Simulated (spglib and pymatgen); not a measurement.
**Cs$_{2}$NaCeI$_{6}$ in Fm-3m**

Space group Fm-3m (No. 225); a = 12.5788 Å, b = 12.5788 Å, c = 12.5788 Å, α = 90.00°, β = 90.00°, γ = 90.00°

```csv
atom,site,symmetry,x,y,z
Cs,8c,-43m,0.2500,0.2500,0.2500
Na,4b,m-3m,0.5000,0.5000,0.5000
Ce,4a,m-3m,0.0000,0.0000,0.0000
I,24e,4m.m,0.0000,0.0000,0.2486
```

Problem. How many optical modes are there at Γ, of which symmetry, and which show in IR and Raman spectra?

Solution. Point group m-3m, 10 atoms in the primitive cell, 30 modes. Γ = A1g + Eg + T1g + 2T2g + 5T1u + T2u. Acoustic: T1u. IR active: 4T1u. Raman active: A1g + Eg + 2T2g. Silent: T1g + T2u. (Labels as in phonopy's character tables, standard setting.)

Structure: Materials Project mp-1112656, relaxed with DFT. Analysis: spglib and pymatgen, 0.01 Å.
